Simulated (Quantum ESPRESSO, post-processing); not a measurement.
# 1T-SnTe2, 1 layer: a series in biaxial strain, part 2 of 2

Aim: how the results for 1T-SnTe2, 1 layer change with biaxial strain.

Quantum ESPRESSO 7.5; plane-wave DFT, PBE, GBRV ultrasoft pseudopotentials.

So far. Step 7 (Relaxation with pw.x, -3 %): The relaxation lowers the energy by 5 meV an atom. Step 8 (Ground state, -3 %): By band count these two levels touch or overlap: there is no gap, and they are no band edges.

## Step 9: Relaxation with pw.x, 3 % (continued)

Step by step:

```
step  energy less that of the first step (eV)  largest force (eV/Å)
   1                                   0.0000                0.2584
   2                                  -0.0026                0.2278
   3                                  -0.0051                0.1938
   4                                  -0.0080                0.1423
   5                                  -0.0107                0.0633
   6                                  -0.0114                0.0018
```

The atoms that moved most (Å):

```
atom     dx     dy      dz  length
 Te3  0.000  0.000  -0.044   0.044
 Te1  0.000  0.000   0.044   0.044
```

The relaxed structure:

```cif
data_structure
_symmetry_space_group_name_H-M 'P 1'
_symmetry_Int_Tables_number 1
_cell_length_a 4.2313
_cell_length_b 4.2313
_cell_length_c 18.0023
_cell_angle_alpha 90.000
_cell_angle_beta 90.000
_cell_angle_gamma 120.000
_cell_volume 279.12
loop_
_atom_site_label
_atom_site_type_symbol
_atom_site_fract_x
_atom_site_fract_y
_atom_site_fract_z
_atom_site_occupancy
Te1 Te 0.66667 0.33333 0.40291 1
Sn2 Sn 0.00000 0.00000 0.50000 1
Te3 Te 0.33333 0.66667 0.59709 1
```

The relaxation lowers the energy by 4 meV an atom.

Read from the output:

- free energy: -2887.9063 eV
- energy at zero smearing: -2887.9038 eV
- Fermi energy: -1.240 eV

## Step 10: Ground state, 3 %

File m7.scf.in:

```
&control
  prefix = 'm7.scf'
  outdir = './out'
  pseudo_dir = './pseudo'
  calculation = 'scf'
  tprnfor = .true.
/
&system
  ibrav = 0
  nat = 3
  ntyp = 2
  ecutwfc = 40
  ecutrho = 200
  occupations = 'smearing'
  smearing = 'fd'
  degauss = 0.002
  nbnd = 17
/
&electrons
  conv_thr = 1e-09
  mixing_beta = 0.4
  electron_maxstep = 120
  mixing_mode = 'plain'
/
ATOMIC_SPECIES
  Te  127.6000  te_pbe_v1.uspp.F.UPF
  Sn  118.7100  sn_pbe_v1.4.uspp.F.UPF
CELL_PARAMETERS angstrom
  4.23125063063000 0.00000000000000 0.00000000000000
  -2.11562531583000 3.66437053591000 0.00000000000000
  0.00000000000000 0.00000000000000 18.00234610300000
ATOMIC_POSITIONS crystal
  Te  0.666666666700 0.333333333300 0.402914782800
  Sn  0.000000000000 0.000000000000 0.500000000000
  Te  0.333333333300 0.666666666700 0.597085217200
K_POINTS automatic
  12 12 1 0 0 0
```

Launch:

```bash
OMP_NUM_THREADS=1 mpirun -n 4 pw.x -nk 4 -in m7.scf.in > m7.scf.out
```

It took 19 s on 4 MPI ranks of Arm Neoverse V1, shared host; peak memory 0.55 GiB.

Numbers from this step:

- free energy: -2887.8203 eV
- energy at zero smearing: -2887.8178 eV
- valence top, on the run's zero: -1.250 eV
- conduction bottom, on the run's zero: -1.316 eV

By band count these two levels touch or overlap: there is no gap, and they are no band edges.

## Step 11: Relaxation with pw.x, 4 %

File m8.relax.in:

```
&control
  prefix = 'm8.relax'
  outdir = './out'
  pseudo_dir = './pseudo'
  nstep = 40
  forc_conv_thr = 0.0003
  calculation = 'relax'
  tstress = .true.
/
&system
  ibrav = 0
  nat = 3
  ntyp = 2
  ecutwfc = 50
  ecutrho = 250
  occupations = 'smearing'
  smearing = 'fd'
  degauss = 0.002
/
&electrons
  conv_thr = 1e-09
  mixing_beta = 0.4
  electron_maxstep = 120
  mixing_mode = 'plain'
/
&ions
/
ATOMIC_SPECIES
  Te  127.6000  te_pbe_v1.uspp.F.UPF
  Sn  118.7100  sn_pbe_v1.4.uspp.F.UPF
CELL_PARAMETERS angstrom
  4.27233073384000 0.00000000000000 0.00000000000000
  -2.13616536744000 3.69994694888000 0.00000000000000
  0.00000000000000 0.00000000000000 18.00234610300000
ATOMIC_POSITIONS crystal
  Te  0.666666666700 0.333333333300 0.400489318000
  Sn  0.000000000000 0.000000000000 0.500000000000
  Te  0.333333333300 0.666666666700 0.599510682000
K_POINTS automatic
  12 12 1 0 0 0
```

Launch:

```bash
OMP_NUM_THREADS=1 mpirun -n 4 pw.x -nk 4 -in m8.relax.in > m8.relax.out
```

Wall time 2.7 min (4 MPI ranks); peak memory 0.86 GiB; 11 min of CPU time.

Relaxation path:

```
step  energy less that of the first step (eV)  largest force (eV/Å)
   1                                   0.0000                0.3350
   2                                  -0.0044                0.2976
   3                                  -0.0086                0.2559
   4                                  -0.0137                0.1919
   5                                  -0.0185                0.0922
   6                                  -0.0199                0.0043
   7                                  -0.0199                0.0001
```

The atoms that moved most (Å):

```
atom     dx     dy      dz  length
 Te1  0.000  0.000   0.058   0.058
 Te3  0.000  0.000  -0.058   0.058
```

The relaxed structure:

```xyz
3
Lattice="4.2723 0.0000 0.0000 -2.1362 3.6999 0.0000 0.0000 0.0000 18.0023" Properties=species:S:1:pos:R:3
Te    2.1362    1.2333    7.2677
Sn    0.0000    0.0000    9.0012
Te    0.0000    2.4666   10.7346
```

The relaxation lowers the energy by 7 meV an atom.

Numbers from this step:

| Item | Value |
| --- | --- |
| free energy | -2887.8789 eV |
| energy at zero smearing | -2887.8768 eV |
| Fermi energy | -1.376 eV |

## Step 12: SCF with pw.x, 4 %

File m8.scf.in:

```
&control
  prefix = 'm8.scf'
  outdir = './out'
  pseudo_dir = './pseudo'
  calculation = 'scf'
  tprnfor = .true.
/
&system
  ibrav = 0
  nat = 3
  ntyp = 2
  ecutwfc = 40
  ecutrho = 200
  occupations = 'smearing'
  smearing = 'fd'
  degauss = 0.002
  nbnd = 17
/
&electrons
  conv_thr = 1e-09
  mixing_beta = 0.4
  electron_maxstep = 120
  mixing_mode = 'plain'
/
ATOMIC_SPECIES
  Te  127.6000  te_pbe_v1.uspp.F.UPF
  Sn  118.7100  sn_pbe_v1.4.uspp.F.UPF
CELL_PARAMETERS angstrom
  4.27233073384000 0.00000000000000 0.00000000000000
  -2.13616536744000 3.69994694888000 0.00000000000000
  0.00000000000000 0.00000000000000 18.00234610300000
ATOMIC_POSITIONS crystal
  Te  0.666666666700 0.333333333300 0.403710424600
  Sn  0.000000000000 0.000000000000 0.500000000000
  Te  0.333333333300 0.666666666700 0.596289575400
K_POINTS automatic
  12 12 1 0 0 0
```

Launch:

```bash
OMP_NUM_THREADS=1 mpirun -n 4 pw.x -nk 4 -in m8.scf.in > m8.scf.out
```

Wall time 21 s (4 MPI ranks); peak memory 0.55 GiB; 83 s of CPU time.

Numbers from this step:

| Quantity | Value |
| --- | --- |
| free energy | -2887.7931 eV |
| energy at zero smearing | -2887.7909 eV |
| valence top, on the run's zero | -1.395 eV |
| conduction bottom, on the run's zero | -1.424 eV |

By band count these two levels touch or overlap: there is no gap, and they are no band edges.

## Step 13: The series side by side

The series in one table, energies over the lowest:

```
biaxial strain  energy (eV)  gap along the path (eV)
          -4 %       0.1116                  -0.5278
          -3 %       0.0651                  -0.4443
          -2 %       0.0317                  -0.3657
          -1 %       0.0099                  -0.2933
           0 %       0.0000                  -0.2296
           1 %       0.0009                  -0.1761
           2 %       0.0116                  -0.1258
           3 %       0.0309                 -0.07801
           4 %       0.0582                 -0.03379
```

## Step 14: A check by hand

A parabola through the energies within ±2 % has E = 54.25 eV × ε² -0.492 eV × ε; for the curvature, over A = 14.615 Å² this is 54.25 × 1/14.615 × 16.02 = 59 N/m.

## Step 15: Outcome

```json
{"C11 + C12": "59 N/m", "gap along the path, at -4 % and at 4 %": "-0.53, -0.03 eV"}
```

In words: The series holds 9 members; C11 + C12: 59 N/m (PBE, GBRV ultrasoft). The energy is lowest at +0.5 % strain. From -4 % to 4 % the gap along the path rises from -0.53 to -0.03 eV. At every member the bands touch or overlap (a gap of zero or below by band count): the sheet is a semimetal or metal there, levels over a valence top are left blank, and fits across such a change are rough. Semilocal gaps are too small; the 1×1 cell can't ripple over many cells under compression as a free sheet would. No spin-orbit coupling.

[Logs are printed without paths, hosts, clocks, repeated set-up lines and the standing remarks that a program may print on its own settings, such as how far it seeks lower states.]

[Hosts, paths, dates, database ids (printed as entryN), source tags and the programs' standing remarks are cut or masked in the printed files.]

[Maps of the electrostatic potential energy from the unnamed code leave out the sawtooth potential of an applied field or a dipole correction, so their vacuum need not be flat; planar profiles and work functions include it.]
